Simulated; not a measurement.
Worked example: self-consistent single point of PbBrF (P1, 6 atoms in the cell) in the unnamed code

Method: LDA (PW92), PAW files made with PBE (plane waves; the unnamed code).

This input was run:

Input for the unnamed code:
```yaml
# PbBrF
crystal:
  lattice:
    - [4.18506000, 0.00000000, 0.00000000]
    - [0.00000000, 4.18506000, 0.00000000]
    - [0.00000000, 0.00000000, 7.66234000]
  atoms:
    - { symbol: Pb, position: [-0.02397800, 0.52316600, 0.80846500] }
    - { symbol: Pb, position: [0.50347300, 0.01172100, 0.17919000] }
    - { symbol: Br, position: [0.50456700, -0.01334800, 0.64815900] }
    - { symbol: Br, position: [0.00816200, 0.51308800, 0.35638500] }
    - { symbol: F, position: [0.48375400, 0.47153300, -0.00102100] }
    - { symbol: F, position: [0.02402100, -0.00616000, 0.00882100] }
basis:
  ecutwfc: 30.9 Ry
kpoints:
  mp_grid: { grid: [4, 4, 2] }
hamiltonian:
  xc: lda
  pseudopotentials: { paw: { folder: ./paw }, kind: paw }
scf:
  occupations: { method: fixed }
output:
  forces: true
  eigenvalues: true
  stress: true
```

Output, abridged:

```
Pseudopotentials: kind: paw
Pseudopotential: Pb, paw, valence charge 14
Pseudopotential: Br, paw, valence charge 7
Pseudopotential: F, paw, valence charge 7
Crystal: 6 atoms, lattice volume = 134.204 Å³
Basis set: ecut = 420.4159175005146 eV, 2593 PW (Γ)
Bands: 34, of which v1, the nominal top of the filled ones, is band 28 counted from 1 (27 counted from 0)
Symmetry: 1 space group operations
Space group: P1 (ITA 1), of the structure as read, at distance tolerance 5.1e-5 Å
k-points: 20 of 32 (time reversal used)
PAW frozen core: Pb, regenerated for the run's functional, and the local potential with it
PAW frozen core: Br, regenerated for the run's functional, and the local potential with it
PAW frozen core: F, regenerated for the run's functional, and the local potential with it
Initial density: superposition of atomic densities (chi_scale 0.1, normalization cell, long waves 4 % of neutral atoms (reshape's long-wave potential 1.04 eV rms, cloud 2.03 Å wide))
Initial wavefunctions: pseudopotential atomic-orbital guess
Eigensolver: davidson
Functional: x = slater, c = lda
SCF iter   1: F=—  HF=-30194.634515 eV  |F-HF|=—  |Δ(HF+E_count)|=         —  Δρ=1.52e-1  dr2=4.36e1  ethr=3.10e-3  ⟨swp⟩=5.0  Hψ=2323  notcnv=0  defer=75
all-band conjugate gradients solve this SCF's bands
preconditioner: auto → Resta (q_TF=auto, 2.358 Å⁻¹)
SCF iter   2: F=—  HF=-30189.922117 eV  |F-HF|=—  |Δ(HF+E_count)|=    4.71e0  Δρ=1.05e-1  dr2=8.60e0  ethr=3.10e-3  ⟨swp⟩=4.0  Hψ=1927  notcnv=0  defer=54
SCF iter   3: F=—  HF=-30187.763440 eV  |F-HF|=—  |Δ(HF+E_count)|=    2.16e0  Δρ=2.34e-2  dr2=6.24e-1  ethr=3.10e-3  ⟨swp⟩=2.2  Hψ=1496  notcnv=0  defer=48
SCF iter   4: F=—  HF=-30187.678108 eV  |F-HF|=—  |Δ(HF+E_count)|=   8.53e-2  Δρ=1.05e-2  dr2=1.64e-1  ethr=1.11e-3  ⟨swp⟩=2.0  Hψ=1458  notcnv=0  defer=63
SCF iter   5: F=—  HF=-30187.642189 eV  |F-HF|=—  |Δ(HF+E_count)|=   3.59e-2  Δρ=1.16e-3  dr2=3.60e-3  ethr=2.93e-4  ⟨swp⟩=2.5  Hψ=944  notcnv=0  defer=80
SCF iter   6: F=—  HF=-30187.641635 eV  |F-HF|=—  |Δ(HF+E_count)|=   5.54e-4  Δρ=6.78e-4  dr2=6.66e-4  ethr=6.43e-6  ⟨swp⟩=2.0  Hψ=1441  notcnv=0  defer=80
SCF iter   7: F=—  HF=-30187.641506 eV  |F-HF|=—  |Δ(HF+E_count)|=   1.28e-4  Δρ=1.09e-4  dr2=3.01e-5  ethr=1.19e-6  ⟨swp⟩=2.0  Hψ=838  notcnv=0  defer=80
SCF iter   8: F=—  HF=-30187.641504 eV  |F-HF|=—  |Δ(HF+E_count)|=   2.50e-6  Δρ=7.32e-5  dr2=6.60e-6  ethr=5.37e-8  ⟨swp⟩=2.2  Hψ=1019  notcnv=0  defer=66
SCF iter   9: F=—  HF=-30187.641503 eV  |F-HF|=—  |Δ(HF+E_count)|=   1.12e-6  Δρ=3.67e-5  dr2=1.71e-6  ethr=1.18e-8  ⟨swp⟩=2.0  Hψ=1132  notcnv=0  defer=66
SCF iter  10: F=-30187.641502 eV  HF=-30187.641502 eV  |F-HF|=1.87e-9  |Δ(HF+E_count)|=   3.70e-7  Δρ=3.61e-6  dr2=1.36e-8  ethr=1.79e-10  ⟨swp⟩=11.6  Hψ=4678  notcnv=0
SCF 1 converged in 10 iterations: F = -30187.641502 eV  dr2 = 1.36e-8
SCF converged after 10 iterations
Free energy (F): -30187.641502 eV
Harris-Foulkes:  -30187.641502 eV  (|F-HF|=1.87e-9)
Internal energy: -30187.641502 eV  (E = F + TS)
E sigma→0 (E₀):  -30187.641502 eV
Fermi energy:    5.695348 eV
--- Per-component energies (eV) ---
  E_band       = -219.375908
  E_kinetic    = 1237.238249
  E_local      = -4435.281514  (includes V_loc(G=0)·N_el)
  E_nonlocal   = 903.417043
  E_hartree    = 1729.209881
  E_xc         = -950.843133
  E_vxc        = -693.914336  (∫ρ·V_xc dr)
  E_paw        = -25006.941023  (= ΣΔE_a)
  E_vpaw       = -689.260249  (= ΣTr[D̂ρ^β])
  E_aug_tail   = 0.001389  (compensation charges beyond the density's cutoff)
  E_ewald      = -3664.926674
  E_core_change = 0.484278  (= ΣΔE_core)
  E_smearing   = -0.000000  (= −TS)
  E_closure    = 0.000000  (closes the sum)
  Σ components = -30187.641502   (vs F -30187.641502, Δ=0.00e0)
--- Forces (eV/Å), atoms counted from 1 ---
  atom   1  Pb     0.13440174    -0.10779513    -0.09627917
  atom   2  Pb    -0.02562254    -0.07648157     0.47837589
  atom   3  Br    -0.03588852     0.08362432     0.25070566
  atom   4  Br     0.03699337    -0.19773560    -0.14694939
  atom   5  F      0.26101194     0.38544747    -0.15948806
  atom   6  F     -0.37089693    -0.08706691    -0.32636279
  max |Σ_I F_I| component: 7.42e-6 eV/Å
--- Stress (GPa, compression-positive) ---
       -3.309169      -0.122870      -0.044004
       -0.122870      -3.147416      -0.275322
       -0.044004      -0.275322      -2.626845
  P = ⅓ Tr σ = -3.0278 GPa (-30.278 kbar)
  The stress holds the Pulay correction. Without it, at fixed plane waves, as pw.x and ABINIT print it: P = -3.2044 GPa
--- Band table (eV; the first three rows and the last of 20) ---
  k-point 0: bands = ["-16.4096", "-15.9933", "-9.9831", "-9.9599", "-9.9567", "-9.9513", "-9.9194", "-9.7674", "-9.7593", "-9.7516", "-9.6841", "-9.6353", "-7.9798", "-7.3792", "-1.7392", "-0.4071", "0.9862", "1.0522", "2.1303", "2.3647", "2.5237", [...]
  k-point 1: bands = ["-16.4095", "-15.9933", "-9.9814", "-9.9594", "-9.9563", "-9.9515", "-9.9194", "-9.7667", "-9.7596", "-9.7524", "-9.6841", "-9.6352", "-7.9975", "-7.3676", "-1.5486", "-0.7147", "0.9999", "1.0739", "2.1276", "2.3583", "2.5224", [...]
  k-point 2: bands = ["-16.3476", "-16.0491", "-9.9727", "-9.9640", "-9.9505", "-9.9339", "-9.9260", "-9.7620", "-9.7550", "-9.7368", "-9.6918", "-9.6299", "-7.8273", "-7.3383", "-1.8638", "-0.9216", "1.1035", "1.1772", "1.8956", "2.1781", "2.4305", [...]
  k-point 19: bands = ["-16.1932", "-16.1688", "-10.0153", "-9.9370", "-9.9242", "-9.9149", "-9.8984", "-9.7710", "-9.7278", "-9.7039", "-9.6572", "-9.6478", "-7.4547", "-7.1843", "-1.9728", "-1.7538", "1.0843", "1.1104", "2.2527", "2.5992", [...]
```

The run converged in 10 iterations.

The starting cell comes from a database of computed structures (which also holds hypothetical and non-ambient phases and stackings), without a prior relaxation at this level. Its atoms were displaced at random from the sites of space group no. 129. Spin-orbit coupling is off. With a pressure of about -3 GPa the cell is away from its equilibrium volume at this level. The unnamed code's pressure includes its estimate of the finite-basis (Pulay) stress.
